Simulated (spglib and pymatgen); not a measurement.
```cif
data_Au4Cl16Cs4
_chemical_formula_sum 'Cs4 Au4 Cl16'
_space_group_name_H-M_alt 'C2/c'
_space_group_IT_number 15
_space_group_name_Hall '-C 2yc'
_cell_length_a 13.05250
_cell_length_b 6.25520
_cell_length_c 9.89278
_cell_angle_alpha 90.000
_cell_angle_beta 104.844
_cell_angle_gamma 90.000
loop_
_space_group_symop_operation_xyz
  'x, y, z'
  '-x, -y, -z'
  '-x, y, -z+1/2'
  'x, -y, z+1/2'
  'x+1/2, y+1/2, z'
  '-x+1/2, -y+1/2, -z'
  '-x+1/2, y+1/2, -z+1/2'
  'x+1/2, -y+1/2, z+1/2'
loop_
_atom_site_label
_atom_site_type_symbol
_atom_site_symmetry_multiplicity
_atom_site_Wyckoff_symbol
_atom_site_fract_x
_atom_site_fract_y
_atom_site_fract_z
_atom_site_occupancy
Cs1 Cs 4 e 0.00000 0.70383 0.25000 1
Au1 Au 4 d 0.25000 0.25000 0.50000 1
Cl1 Cl 8 f 0.06972 0.20426 0.43044 1
Cl2 Cl 8 f 0.22664 0.46354 0.13594 1
```

### Question
What layers does a cut along (001) meet, and what is the surface unit cell?

### Answer
Surface mesh 6.255 Å × 7.237 Å, angle 115.6°, area 40.82 Å². The stacking repeats (up to a lateral shift) every 9.563 Å. Layers (atoms within 0.1 Å grouped), per mesh:

```json
[
 {"layer": "1", "height (Å)": "0.00", "atoms": "Cs", "formal charge": "+1", "gap to next (Å)": "1.09"},
 {"layer": "2", "height (Å)": "1.09", "atoms": "Cl", "formal charge": "-1", "gap to next (Å)": "0.63"},
 {"layer": "3", "height (Å)": "1.73", "atoms": "Cl", "formal charge": "-1", "gap to next (Å)": "0.67"},
 {"layer": "4", "height (Å)": "2.39", "atoms": "Au", "formal charge": "+3", "gap to next (Å)": "0.67"},
 {"layer": "5", "height (Å)": "3.06", "atoms": "Cl", "formal charge": "-1", "gap to next (Å)": "0.63"},
 {"layer": "6", "height (Å)": "3.69", "atoms": "Cl", "formal charge": "-1", "gap to next (Å)": "1.09"},
 {"layer": "7", "height (Å)": "4.78", "atoms": "Cs", "formal charge": "+1", "gap to next (Å)": "1.09"},
 {"layer": "8", "height (Å)": "5.87", "atoms": "Cl", "formal charge": "-1", "gap to next (Å)": "0.63"},
 {"layer": "9", "height (Å)": "6.51", "atoms": "Cl", "formal charge": "-1", "gap to next (Å)": "0.67"},
 {"layer": "10", "height (Å)": "7.17", "atoms": "Au", "formal charge": "+3", "gap to next (Å)": "0.67"},
 {"layer": "11", "height (Å)": "7.84", "atoms": "Cl", "formal charge": "-1", "gap to next (Å)": "0.63"},
 {"layer": "12", "height (Å)": "8.47", "atoms": "Cl", "formal charge": "-1", "gap to next (Å)": "1.09"}
]
```

With formal charges Cs +1, Au +3, Cl -1: every repeat unit of whole layers carries a dipole, Tasker type III (polar); the ideal cut needs charge compensation.

The structure is the DFT-relaxed one (GGA, GGA+U or r2SCAN) of Materials Project entry mp-1095499. Analysis: spglib and pymatgen, 0.01 Å.
